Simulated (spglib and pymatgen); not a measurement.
# FeAgBr₄: one structure

```
CELL_PARAMETERS angstrom
      7.56543     0.00000     0.00000
      0.00000     6.98892     0.00000
     -0.59232     0.00000    13.88155
ATOMIC_POSITIONS crystal
  Fe 0.28917 0.67677 0.09942
  Fe 0.71083 0.32323 0.90058
  Fe 0.71083 0.17677 0.40058
  Fe 0.28917 0.82323 0.59942
  Ag 0.15218 0.98992 0.37137
  Ag 0.84782 0.01008 0.62863
  Ag 0.84782 0.48992 0.12863
  Ag 0.15218 0.51008 0.87137
  Br 0.55447 0.68429 0.19179
  Br 0.44553 0.31571 0.80821
  Br 0.44553 0.18429 0.30821
  Br 0.55447 0.81571 0.69179
  Br 0.06345 0.82778 0.18581
  Br 0.93655 0.17222 0.81419
  Br 0.93655 0.32778 0.31419
  Br 0.06345 0.67222 0.68581
  Br 0.31623 0.66739 0.45165
  Br 0.68377 0.33261 0.54835
  Br 0.68377 0.16739 0.04835
  Br 0.31623 0.83261 0.95165
  Br 0.19442 0.35666 0.07061
  Br 0.80558 0.64334 0.92939
  Br 0.80558 0.85666 0.42939
  Br 0.19442 0.14334 0.57061
```

Task: Write the same structure as an XYZ file.

Result: 
```xyz
24
Lattice="7.5654 0.0000 0.0000 0.0000 6.9889 0.0000 -0.5923 0.0000 13.8815" Properties=species:S:1:pos:R:3 pbc="T T T"
Fe     2.1288     4.7299     1.3801
Fe     4.8443     2.2590    12.5014
Fe     5.1405     1.2354     5.5607
Fe     1.8326     5.7535     8.3209
Ag     0.9313     6.9185     5.1552
Ag     6.0418     0.0704     8.7264
Ag     6.3379     3.4240     1.7856
Ag     0.6352     3.5649    12.0960
Br     4.0812     4.7824     2.6623
Br     2.8919     2.2065    11.2192
Br     3.1881     1.2880     4.2784
Br     3.7850     5.7009     9.6031
Br     0.3700     5.7853     2.5793
Br     6.6031     1.2036    11.3022
Br     6.8993     2.2908     4.3614
Br     0.0738     4.6981     9.5201
Br     2.1249     4.6643     6.2696
Br     4.8482     2.3246     7.6119
Br     5.1444     1.1699     0.6712
Br     1.8287     5.8190    13.2104
Br     1.4290     2.4927     0.9802
Br     5.5441     4.4963    12.9014
Br     5.8402     5.9871     5.9606
Br     1.1329     1.0018     7.9210
```

The structure is the DFT-relaxed one (GGA, GGA+U or r2SCAN) of Materials Project entry mp-1212706. Analysis: spglib and pymatgen, 0.01 Å.
